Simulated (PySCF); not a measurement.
Excitations are Tamm–Dancoff values on a coarser integration grid. The basis has no diffuse functions, so Rydberg states are missing or too high.

Cartesian coordinates (Å):
SMILES: NC/N=C\O
```xyz
11

N     -0.9205     0.8353     0.1849
C     -0.7758    -0.5853    -0.2257
N      0.5447    -0.9426    -0.6800
C      1.5639    -0.3979    -0.1478
O      1.6099     0.5579     0.7910
H     -0.9291     1.4320    -0.6373
H     -1.8021     0.9756     0.6674
H     -1.4857    -0.8474    -1.0183
H     -1.0281    -1.1947     0.6521
H      2.5589    -0.7138    -0.4600
H      0.6640     0.8809     0.8736
```
Charge 0, multiplicity 1.

Estimate the vertical ionisation energy (Delta-SCF), LUMO and S1 excitation (TDA) that PBE-D3(BJ)/def2-TZVP // r2SCAN-D4/def2-TZVP run with PySCF returns for this input.


- vertical ionisation energy (Delta-SCF): 9.19 eV
- LUMO: -0.61 eV
- S1 excitation (TDA): 5.50 eV
